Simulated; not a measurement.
# Offsets and T(E) for CdSe/MgSe, part 3 of 3

Aim: the band alignment of CdSe/MgSe and what a thin layer of the second crystal passes. The lead is CdSe zinc blende(111) and the layer set into it MgSe zinc blende(111), on a common net of side 4.313 Å (-1.6 % and +1.7 % against typed lattice constants near PBE's). Layer spacings come from each crystal relaxed along the normal on that net, and the joins take bond lengths estimated from both crystals. The first steps treat the bulk crystals alone. r2SCAN has lattice constants of its own, so the true strain differs.

r2SCAN DFT, plane waves, PAW files (the session's first sound run).

So far. Step 11 (Band offsets): The valence offset is -0.73 eV. The program warns that the averaged potential varies by up to 0.079 eV inside a window, over its limit of 0.03 eV, so these middles are not quite bulk-like. The climbs have opposite signs, a built-in field, so the offset depends on where the windows lie.

### 14. T(E) with relaxed joins, stack CdSe 10 / MgSe 10, barrier thickness 16.85 Å

This step: r2SCAN DFT, plane waves, PAW files; ballistic transmission by layer matching, the first crystal as both leads.

T(E) again on the relaxed positions.

input.yaml reads:

```yaml
crystal:
  lattice:
    - [4.313, 0.0, 0.0]
    - [-2.1565, 3.7351675665, 0.0]
    - [2.1565, -1.2450558555, 34.626037752]
  atoms:
    - { symbol: Se, position: [5.04206e-05, -5.04206e-05, -0.0001503767] }
    - { symbol: Cd, position: [0.3246275971, 0.6753724029, 0.0261181162] }
    - { symbol: Se, position: [0.299074745, 0.700925255, 0.1027757649] }
    - { symbol: Cd, position: [0.6236882797, 0.3763117203, 0.1289351608] }
    - { symbol: Se, position: [0.5981494901, 0.4018505099, 0.2055515298] }
    - { symbol: Cd, position: [-0.0772369752, 0.0772369752, 0.2317109257] }
    - { symbol: Se, position: [-0.1027757649, 0.1027757649, 0.3083272947] }
    - { symbol: Cd, position: [0.2218377698, 0.7781622302, 0.3344866906] }
    - { symbol: Se, position: [0.1962756176, 0.8037243824, 0.4111741546] }
    - { symbol: Cd, position: [0.520862684, 0.479137316, 0.437413007] }
    - { symbol: Se, position: [0.4952565775, 0.5047434225, 0.5142316049] }
    - { symbol: Mg, position: [-0.1788104619, 0.1788104619, 0.5364328512] }
    - { symbol: Se, position: [-0.2036442178, 0.2036442178, 0.6109343913] }
    - { symbol: Mg, position: [0.1220727439, 0.8779272561, 0.6337834477] }
    - { symbol: Se, position: [0.0972560695, 0.9027439305, 0.708233096] }
    - { symbol: Mg, position: [0.4229760446, 0.5770239554, 0.7310732044] }
    - { symbol: Se, position: [0.398157554, 0.601842446, 0.8055288432] }
    - { symbol: Mg, position: [-0.2761284808, 0.2761284808, 0.8283869834] }
    - { symbol: Se, position: [-0.3009536122, 0.3009536122, 0.9028618092] }
    - { symbol: Mg, position: [0.0248399759, 0.9751600241, 0.9254809727] }
kpoints:
  mp_grid: { grid: [8, 8, 1] }
scf:
  occupations: { method: fermi_dirac, width: 0.02585 }
  max_iter: 120
hamiltonian:
  xc: r2scan
output:
  eigenvalues: true
  dos: null
  transmission:
    leads: [[4, 6]]
    kpoints: [[0.0, 0.0]]
    e_range: [-2.02, 2.48]
    de: 0.06
  write_potential: true
  write_density: true
  volumetric_format: npy
checkpoint:
  write: relaxed.run
  compress: false
  write_wavefunctions: false
```

Command:

```
> dft run input.yaml --threads 4 --pin off --max-ram 10240MiB --backend cpu --events-out ev --progress --plain --runs-dir out
```

Elapsed: 2.3 min, on 4 threads of Arm Neoverse V2, shared host; peak memory 4.4 GiB.

Numbers from this step:

| Property | Result |
| --- | --- |
| Fermi energy | 6.360 eV |
| potential step in the lower lead | 44.8 meV |

One spin. The transmission, mean over the listed wavevectors by energy, zero at the Fermi level:

energy (eV), transmission, mean over the listed wavevectors and a bar:
```
    -2.02      0.815 #########################
    -1.90      0.939 ############################
    -1.78      0.995 ##############################
    -1.66      0.802 ########################
    -1.54      0.491 ###############
    -1.42      0.273 ########
    -1.30      0.154 #####
    -1.18      0.092 ###
    -1.06      0.056 ##
    -0.94      0.034 #
    -0.82      0.017 #
    -0.70      0.000 
    -0.58      0.000 
    -0.46      0.000 
    -0.34      0.000 
    -0.22      0.000 
    -0.10      0.000 
     0.02      0.000 
     0.14      0.000 
     0.32      0.000 
     0.44      0.001 
     0.56      0.004 
     0.68      0.005 
     0.80      0.008 
     0.92      0.010 
     1.04      0.014 
     1.16      0.019 #
     1.28      0.027 #
     1.40      0.039 #
     1.52      0.060 ##
     1.64      0.095 ###
     1.76      0.159 #####
     1.88      0.272 ########
     2.00      0.456 ##############
     2.12      0.652 ####################
     2.24      0.163 #####
     2.36      0.000 
     2.48      0.000
```

At the listed wavevectors the lead's channels close after -0.70 eV and open again at +0.38 eV (grid energies). At +0.58 eV, 0.2 eV over the upper of these grid energies, the mean transmission is 0.0039, and at -0.90 eV it is 0.028. In the worse lead the potential repeats within 45 meV, which the program flags as too much for a lead, so a field runs through the lead, as a polar stacking gives, or the lead is short.

### 15. Band offsets on the relaxed joins

This step: Band offsets by the line-up of averaged potentials, r2SCAN DFT, plane waves, PAW files.

The spacings at the joins set the interface dipole, so the alignment is repeated on the relaxed stack.

align.yaml reads:

```yaml
offset:
  left: { bulk: { run: CdSe.run }, window: [5.034, 10.958], period: 3.5587 }
  right: { bulk: { run: MgSe.run }, window: [22.548, 28.166], period: 3.3665 }
  interface: { run: relaxed.run, axis: 3 }
```

Command:

```
> dft align-bands align.yaml -- --threads 4 --pin off
```

Run time: 0.08 s. Hardware: 4 threads.

This step gave:

```
valence-band offset                            : -0.6353 eV
conduction-band offset                         : 1.328 eV
line-up of the mean potentials                 : -0.3775 eV
climb of the potential across the left window  : -0.06549 eV
climb of the potential across the right window : 0.04887 eV
```

The valence offset is -0.64 eV. The program warns that the averaged potential varies by up to 0.066 eV inside a window, over its limit of 0.03 eV, so these middles are not quite bulk-like. The climbs have opposite signs, a built-in field, so the offset depends on where the windows lie. By hand: the valence edge lies +0.330 eV from the mean potential in the first crystal and +0.073 eV in the second, and the means differ by -0.377 eV across the join, so the offset is (+0.073) − (+0.330) + (-0.377) = -0.635 eV.

### 16. A repeat with changed settings

This step: r2SCAN DFT, plane waves, PAW files; ballistic transmission by layer matching, the first crystal as both leads; changed: kpoints.mp_grid.grid = [1, 1, 1].

System of this step: CdSe (10) / MgSe (2). The cell holds 12 atoms: 6 Se, 5 Cd and 1 Mg. Cell: a = 4.313 Å, b = 4.313 Å, c = 21.160 Å, α = 90.0°, β = 90.0°, γ = 120.0°. Regions: 0: CdSe, 10 atoms (5 Se and 5 Cd); 1: MgSe, 2 atoms (1 Se and 1 Mg). The structure's axis is c.

This run repeats an earlier one, its twin (the barrier run, CdSe 10 / MgSe 2), with one setting changed (kpoints.mp_grid.grid; files written aside). The setting was drawn as a possible misstep, on purpose. Where the input is shown as a difference, that is against the step before, not the twin.

input.yaml reads:

```yaml
crystal:
  lattice:
    - [4.313, 0.0, 0.0]
    - [-2.1565, 3.7351675665, 0.0]
    - [0.0, 0.0, 21.1600776137]
  atoms:
    - { symbol: Se, position: [0.0, 0.0, 0.0] }
    - { symbol: Cd, position: [0.3333333333, 0.6666666667, 0.0428068481] }
    - { symbol: Se, position: [0.3333333333, 0.6666666667, 0.1681807402] }
    - { symbol: Cd, position: [0.6666666667, 0.3333333333, 0.2109875883] }
    - { symbol: Se, position: [0.6666666667, 0.3333333333, 0.3363614804] }
    - { symbol: Cd, position: [0.0, 0.0, 0.3791683285] }
    - { symbol: Se, position: [0.0, 0.0, 0.5045422206] }
    - { symbol: Cd, position: [0.3333333333, 0.6666666667, 0.5473490688] }
    - { symbol: Se, position: [0.3333333333, 0.6666666667, 0.6727229608] }
    - { symbol: Cd, position: [0.6666666667, 0.3333333333, 0.715529809] }
    - { symbol: Se, position: [0.6666666667, 0.3333333333, 0.8398862854] }
    - { symbol: Mg, position: [0.0, 0.0, 0.8770612877] }
kpoints:
  mp_grid: { grid: [1, 1, 1] }
scf:
  occupations: { method: fermi_dirac, width: 0.02585 }
  max_iter: 120
hamiltonian:
  xc: r2scan
output:
  eigenvalues: true
  transmission:
    leads: [[4, 6]]
    kpoints: [[0.0, 0.0]]
    e_range: [-2.02, 2.48]
    de: 0.06
  write_potential: true
  write_density: true
  volumetric_format: npy
```

Command:

```
> dft run input.yaml --threads 4 --pin off --max-ram 10240MiB --backend cpu --events-out ev --progress --plain --runs-dir out
```

It took 10 s on 4 threads; peak memory 1.1 GiB; 38 s of CPU time.

Residual by cycle:

cycle, log10 residual and a bar from the least value:
```
        1        0.8 ##############################
        2        0.2 ############################
        3       -1.0 #######################
        4       -1.9 ####################
        5       -3.0 ###############
        6       -3.4 ##############
        7       -4.5 ##########
        8       -5.4 ######
        9       -6.3 ###
       10       -7.0
```

The run finished. A setting was moved off its sound value on purpose, so it serves as a test and not as the result.

The fault put into the input: one k-point for a small cell (kpoints.mp_grid.grid = [1, 1, 1]).

The mean transmission between -2.02 and +2.48 eV is 0.551 against 0.571 in the twin: a change of -4 %, at 0.36 times the CPU time.

The two runs compared:

| quantity | this run | sound run | difference |
| --- | --- | --- | --- |
| free energy (eV) | -76117.89 | -76146.62 | 28.7 |
| Fermi energy (eV) | 7.6503 | 7.1143 | 0.536 |
| potential step in the lower lead (meV) | 69.4 | 13.5 | 55.9 |

The two runs differ clearly in the potential step in the lower lead: 69.4 meV against 13.5 meV.

### 17. Results

- valence-band offset (barrier less lead): -0.727 eV
- conduction-band offset (barrier less lead): 1.24 eV
- valence-band offset, relaxed joins: -0.635 eV
- conduction-band offset, relaxed joins: 1.33 eV

What this shows: On joins as laid the valence offset is -0.73 eV and the conduction offset +1.24 eV. The second crystal's gap straddles the lead's (type I), so it is a barrier for electrons and for holes. The averaged potential climbs by up to 0.079 eV across a window, a built-in field, so the offset depends on where it is read. The offsets join the lowest edges, whatever their valley, so carriers of one wavevector can meet a higher barrier. On relaxed joins the offsets are -0.64 and +1.33 eV, of the same type. r2SCAN still narrows gaps, if less than LDA and GGA do, and that error enters the offsets. The transmission is the mean over the listed wavevectors alone, without spin-orbit coupling.

[Logs are printed without paths, hosts, clocks, repeated set-up lines and the standing remarks that a program may print on its own settings, such as how far it seeks lower states.]

[Hosts, paths, dates, database ids (printed as entryN), source tags and the programs' standing remarks are cut or masked in the printed files.]
